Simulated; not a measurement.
Species: NO2 (charge +1, singlet). It need not be the lowest isomer of its formula. 
Structure (B3LYP-D3(BJ)/def2-TZVP minimum search):
```
N
O 1 1.1154
O 1 1.1154 2 180.00
```
Charge +1, spin multiplicity 1.

Parts of the frozen-core correlation energy in STO-3G (hartree). Frozen orbitals: 3; correlated occupied orbitals by spin: 8 and 8; virtual: 4 and 4. Spin-orbit coupling is left out. No relativistic terms. The restricted reference is unstable.

```tsv
term	value
reference (HF)	-200.92853
MP2 opposite-spin	-0.20225
MP2 same-spin	-0.07906
CCSD correlation	-0.24911
(T)	-0.02662
FCI minus CCSD(T)	0.00011
T1 diagnostic	0.021
largest doubles amplitude	0.139
```
